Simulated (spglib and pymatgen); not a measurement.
```cif
data_H16Li4N8Rb4
_chemical_formula_sum 'Rb4 Li4 H16 N8'
_space_group_name_H-M_alt 'Pnma'
_space_group_IT_number 62
_space_group_name_Hall '-P 2ac 2n'
_cell_length_a 7.88233
_cell_length_b 3.87831
_cell_length_c 11.72569
_cell_angle_alpha 90.000
_cell_angle_beta 90.000
_cell_angle_gamma 90.000
loop_
_atom_site_label
_atom_site_type_symbol
_atom_site_symmetry_multiplicity
_atom_site_Wyckoff_symbol
_atom_site_fract_x
_atom_site_fract_y
_atom_site_fract_z
_atom_site_occupancy
Rb1 Rb 4 c 0.12549 0.25000 0.74143 1
Li1 Li 4 c 0.38655 0.25000 0.00250 1
H1 H 4 c 0.12484 0.25000 0.32460 1
H2 H 4 c 0.24189 0.25000 0.43753 1
H3 H 8 d 0.10525 0.04526 0.07372 1
N1 N 4 c 0.11671 0.25000 0.41244 1
N2 N 4 c 0.16631 0.25000 0.11206 1
```

**Question.** Describe the stacking of atomic layers parallel to (010) and the surface mesh of an ideal cut.

**Answer.** Surface mesh 7.882 Å × 11.726 Å, angle 90.0°, area 92.43 Å². The stacking repeats (up to a lateral shift) every 3.878 Å. Layers (atoms within 0.1 Å grouped), per mesh:

```csv
layer,height (Å),atoms,gap to next (Å)
1,0.00,H2,0.35
2,0.35,H2,0.79
3,1.15,H4 Li2 N4 Rb2,0.79
4,1.94,H2,0.35
5,2.29,H2,0.79
6,3.08,H4 Li2 N4 Rb2,0.79
```

The structure is the DFT-relaxed one (GGA, GGA+U or r2SCAN) of Materials Project entry mp-510073. Analysis: spglib and pymatgen, 0.01 Å.
